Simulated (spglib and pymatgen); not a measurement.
Simulated powder pattern, Fe Kα, λ = 1.93735 Å (kinematic, ideal powder, no thermal factors, no anomalous dispersion; the 14 strongest lines at most, above 1 %, up to 2θ = 90°):

| 2θ (°) | I/Imax (%) |
|---|---|
| 23.10 | 25 |
| 32.90 | 15 |
| 40.58 | 100 |
| 47.21 | 54 |
| 53.19 | 12 |
| 58.74 | 6.9 |
| 68.99 | 37 |
| 73.83 | 5.9 |
| 78.56 | 3.2 |
| 83.22 | 44 |
| 87.83 | 14 |

### Question
Which structure gives this pattern?
A) Ho2B4C, Immm (No. 71), a = 3.2606 Å, b = 6.5707 Å, c = 7.4697 Å, α = β = γ = 90.00°
B) HoRu3C, Pm-3m (No. 221), a = b = c = 4.1281 Å, α = β = γ = 90.00°
C) Ho(AlC)3, P6₃/mmc (No. 194), a = b = 3.4086 Å, c = 17.2054 Å, α = β = 90.00°, γ = 120.00°
D) Ho3AlC, Pm-3m (No. 221), a = b = c = 4.8381 Å, α = β = γ = 90.00°

### Answer
D, Ho3AlC, Pm-3m (No. 221), a = b = c = 4.8381 Å, α = β = γ = 90.00°

Other candidates: Ho2B4C, DFT-relaxed, Materials Project mp-1025183; Ho(AlC)3, DFT-relaxed, Materials Project mp-973634; HoRu3C, DFT-relaxed, Materials Project mp-1206820.

The structure is the DFT-relaxed one (GGA, GGA+U or r2SCAN) of Materials Project entry mp-29677. (spglib and pymatgen; tolerance 0.01 Å.)
